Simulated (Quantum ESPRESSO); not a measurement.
```yaml
crystal:
  lattice:
    - [0.00000, 5.62816, 5.62816]
    - [5.62816, 0.00000, 5.62816]
    - [5.62816, 5.62816, 0.00000]
  atoms:
    - { symbol: Cs, position: [0.75000, 0.75000, 0.75000] }
    - { symbol: Cs, position: [0.25000, 0.25000, 0.25000] }
    - { symbol: Tl, position: [0.50000, 0.50000, 0.50000] }
    - { symbol: In, position: [0.00000, 0.00000, 0.00000] }
    - { symbol: Cl, position: [0.77302, 0.22698, 0.22698] }
    - { symbol: Cl, position: [0.22698, 0.77302, 0.77302] }
    - { symbol: Cl, position: [0.22698, 0.77302, 0.22698] }
    - { symbol: Cl, position: [0.77302, 0.22698, 0.77302] }
    - { symbol: Cl, position: [0.22698, 0.22698, 0.77302] }
    - { symbol: Cl, position: [0.77302, 0.77302, 0.22698] }
```
Geometry: a computed entry of the Materials Project; it was not checked against measured cells. It is Cs2TlInCl6 in Fm-3m; whether this form has been observed was not checked. Stability against distortions was not tested.

A lattice sum over point charges, one formal value an element (Cs +1, Tl +1, In +3, Cl -1), with no Sternheimer factor, costs far less than a self-consistent run. Taken along the main axis of each site's self-consistent tensor, it gives:

```json
[
 {"site": "Cl (atoms 5, 6, 7, 8, 9, 10)", "V along that axis, point charges (a.u.)": "0.046"}
]
```

Problem. How do the values of a PBE PAW density (pw.x of a modified build of Quantum ESPRESSO, JTH datasets) with the all-electron reconstruction of Petrilli and co-workers compare?

Solution. 
```csv
site,"Vzz, PAW (a.u.)",PAW over point charges
Cl,1.326,29
```
  Cores are frozen. Against all-electron runs on small test molecules, this scheme's |Vzz| missed by −3 to −9 % on Cl.
